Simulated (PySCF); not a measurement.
C3H7FOSi, SMILES C[SiH2][C@@H](F)C=O.

Geometry optimised at PBE-D3(BJ)/def2-SVP. The structure was generated by enumeration; whether it is a known compound was not checked. The values are those of a single conformer.

Computed with TDA-PBE/def2-SVPD (PySCF).

Vertical excitations. Isolated molecule, no solvent.

```
state  energy (eV)  λ (nm)      f        main pairs
-----  -----------  ------  -----  ----------------
S1            4.02     308  0.004   HOMO→LUMO 100 %
S2            5.65     219  0.050  HOMO−1→LUMO 72 %
S3            5.68     218  0.011  HOMO→LUMO+1 90 %
S4            5.94     209  0.035  HOMO−2→LUMO 79 %
S5            5.99     207  0.016  HOMO−3→LUMO 87 %
S6            6.17     201  0.026  HOMO→LUMO+2 89 %
S7            6.41     194  0.038  HOMO→LUMO+3 90 %
S8            6.76     183  0.023  HOMO→LUMO+4 99 %
S9            6.88     180  0.005  HOMO−4→LUMO 91 %
S10           7.00     177  0.012  HOMO→LUMO+5 94 %
T1            3.42     363      0   HOMO→LUMO 100 %
T2            4.85     256      0  HOMO−1→LUMO 97 %
T3            5.58     222      0  HOMO→LUMO+1 99 %
T4            5.76     215      0  HOMO−2→LUMO 98 %
```
Triplets are in the Tamm–Dancoff approximation.
